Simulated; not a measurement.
A self-consistent single point of TiO2 (Cmm2, 6 atoms in the cell) with the unnamed code.

Method: PBE, PAW files (plane waves; the unnamed code).

```yaml
crystal:
  lattice:
    - [4.57623, 0.00000, 0.00000]
    - [0.00000, 4.57623, 0.00000]
    - [0.00000, 0.00000, 2.95112]
  atoms:
    - { symbol: Ti, position: [0.00000, 0.00000, 0.01694] }
    - { symbol: Ti, position: [0.50000, 0.50000, 0.50000] }
    - { symbol: O, position: [0.30500, 0.30500, 0.00000] }
    - { symbol: O, position: [0.80500, 0.19500, 0.50000] }
    - { symbol: O, position: [0.19500, 0.80500, 0.50000] }
    - { symbol: O, position: [0.69500, 0.69500, 0.00000] }
```

Reference input (self-consistent single point, DFT, PBE, plane waves, PAW files): basis.ecutwfc = 420 eV; kpoints.mp_grid.grid = 6 6 8; hamiltonian.xc = pbe; hamiltonian.pseudopotentials = {kind: paw} (the program's default PAW files); scf.occupations.method = fermi_dirac; scf.occupations.width = 0.05 eV. This run's input differs from it in these lines:

Input for the unnamed code:
```diff
@@ -17,3 +17,4 @@
   mp_grid:
-    grid: [6, 6, 8]
+    grid: [5, 5, 7]
+    shift: [0.5, 0.5, 0.5]
 hamiltonian:
```

Log, with long lists cut:

```
SCF iter   1: F=—  HF=-7277.529573 eV  |F-HF|=—  |Δ(HF+E_count)|=         —  Δρ=6.71e-2  dr2=2.69e0  ethr=3.10e-3  ⟨swp⟩=5.1  Hψ=3645  notcnv=0
all-band conjugate gradients solve this SCF's bands
preconditioner: auto → Resta (q_TF=auto, 2.616 Å⁻¹)
SCF iter   2: F=—  HF=-7277.284241 eV  |F-HF|=—  |Δ(HF+E_count)|=   2.45e-1  Δρ=3.48e-2  dr2=7.06e-1  ethr=3.10e-3  ⟨swp⟩=2.8  Hψ=2042  notcnv=0  defer=44
   [... lines left out ...]
SCF iter   5: F=—  HF=-7277.268768 eV  |F-HF|=—  |Δ(HF+E_count)|=   2.00e-3  Δρ=3.63e-4  dr2=8.68e-5  ethr=6.07e-6  ⟨swp⟩=2.0  Hψ=1456  notcnv=0  defer=44
SCF iter   6: F=—  HF=-7277.268794 eV  |F-HF|=—  |Δ(HF+E_count)|=   2.55e-5  Δρ=1.01e-4  dr2=6.42e-6  ethr=1.81e-7  ⟨swp⟩=2.1  Hψ=1637  notcnv=0  defer=43
SCF iter   7: F=—  HF=-7277.268801 eV  |F-HF|=—  |Δ(HF+E_count)|=   6.72e-6  Δρ=2.84e-5  dr2=4.90e-7  ethr=1.34e-8  ⟨swp⟩=2.0  Hψ=1489  notcnv=0  defer=43
SCF iter   8: F=-7277.268801 eV  HF=-7277.268801 eV  |F-HF|=1.06e-8  |Δ(HF+E_count)|=   4.77e-7  Δρ=5.96e-6  dr2=1.46e-8  ethr=2.08e-10  ⟨swp⟩=8.1  Hψ=4490  notcnv=0
SCF 1 converged in 8 iterations: F = -7277.268801 eV  dr2 = 1.46e-8
Free energy (F): -7277.268801 eV
Internal energy: -7277.268801 eV  (E = F + TS)
E sigma→0 (E₀):  -7277.268801 eV
Fermi energy:    10.141211 eV
--- Forces (eV/Å), atoms counted from 1 ---
  atom   1  Ti    -0.00000000     0.00000000    -0.07473370
  atom   2  Ti    -0.00000000     0.00000000     0.01637806
  atom   3  O     -0.10402314    -0.10402314    -0.00934485
  atom   4  O     -0.12938401     0.12938401     0.03852698
  atom   5  O      0.12938401    -0.12938401     0.03852698
  atom   6  O      0.10402314     0.10402314    -0.00934485
--- Stress (GPa, compression-positive) ---
        8.039228      -0.181999      -0.000000
       -0.181999       8.039228      -0.000000
       -0.000000      -0.000000       7.522973
  P = ⅓ Tr σ = 7.8671 GPa (78.671 kbar)
  The stress holds the Pulay correction. Without it, at fixed plane waves, as pw.x and ABINIT print it: P = 7.4292 GPa
```

The run converged in 8 iterations. Against the reference run the free energy hardly moves (within 1 meV/atom), the pressure stays at 7.87 GPa, the largest force stays at 0.187 eV/Å and the gap on the mesh goes from 1.956 to 2.105 eV.

The starting cell has typed, rounded lattice constants, without a prior relaxation at this level. Its lattice was rescaled by up to half a per cent. One atom was moved a little off its site on purpose. The unnamed code's pressure includes its estimate of the finite-basis (Pulay) stress. Another mesh or the band path of this cell gives a smaller gap, so this value is not converged in the mesh.
